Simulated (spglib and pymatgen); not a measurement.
Space group R-3m, hexagonal axes (No. 166); a = b = 5.987 Å, c = 21.423 Å, α = β = 90.00°, γ = 120.00°

```csv
atom,site,symmetry,x,y,z
K,6c,3m,0.0000,0.0000,0.0910
K,3b,-3m,0.0000,0.0000,0.5000
Ag,9e,.2/m,0.0000,0.5000,0.0000
As,6c,3m,0.0000,0.0000,0.2455
```

In the conventional cell, repeated periodically, the Ag atom at (0.0000, 0.5000, 0.0000) of the first cell is replaced by Sc; no atom relaxes.

Question: What space group results, and how do the sites split?

Answer: Monoclinic, point group 2/m (order 4, from 12), Pearson symbol mS48. (No energy is implied.) Sites in one of the equivalent settings:

Space group C2/m (No. 12); a = 10.369 Å, b = 5.987 Å, c = 21.423 Å, α = 90.00°, β = 90.00°, γ = 90.00°

| atom | site | symmetry | x | y | z |
|---|---|---|---|---|---|
| K | 4i | m | 0.3333 | 0.0000 | 0.2423 |
| K | 4i | m | 0.0000 | 0.0000 | 0.0910 |
| K | 4i | m | 0.1667 | 0.5000 | 0.1667 |
| Ag | 4e | -1 | 0.2500 | 0.2500 | 0.0000 |
| Sc | 2b | 2/m | 0.0000 | 0.5000 | 0.0000 |
| As | 4i | m | 0.0000 | 0.0000 | 0.2455 |
| As | 4i | m | 0.3333 | 0.0000 | 0.0879 |
| Ag | 8j | 1 | 0.0833 | 0.2500 | 0.3333 |
| Ag | 4i | m | 0.3333 | 0.5000 | 0.3333 |
| K | 4i | m | 0.3333 | 0.0000 | 0.4244 |
| K | 2c | 2/m | 0.5000 | 0.5000 | 0.5000 |
| As | 4i | m | 0.3333 | 0.0000 | 0.5788 |

The structure is the DFT-relaxed one (GGA, GGA+U or r2SCAN) of Materials Project entry mp-14206. Worked out with spglib and pymatgen to 0.01 Å.
